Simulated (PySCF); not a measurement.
Gas-phase reaction: 3 CH₂Cl₂ + 2 C₃H₆ (propylene) → 6 HCl + 3 C₃H₄ (allene)

Method: PySCF energies plus ideal-gas RRHO corrections (1 bar). 'Table' is the NASA 1993 thermochemical table (part measured, part estimated). † marks an energy on the PBE0/def2-TZVP geometry and frequencies. MP2 freezes the core. All species are closed-shell singlets. MP2 isn't extrapolated to the basis-set limit.

PBE/def2-TZVP† gives ΔH°(298 K) = 263.6 kJ.

What does MP2/def2-SVP† give, and where does the table lie?

MP2/def2-SVP†: 260.5 kJ. Table: 265.7 kJ.
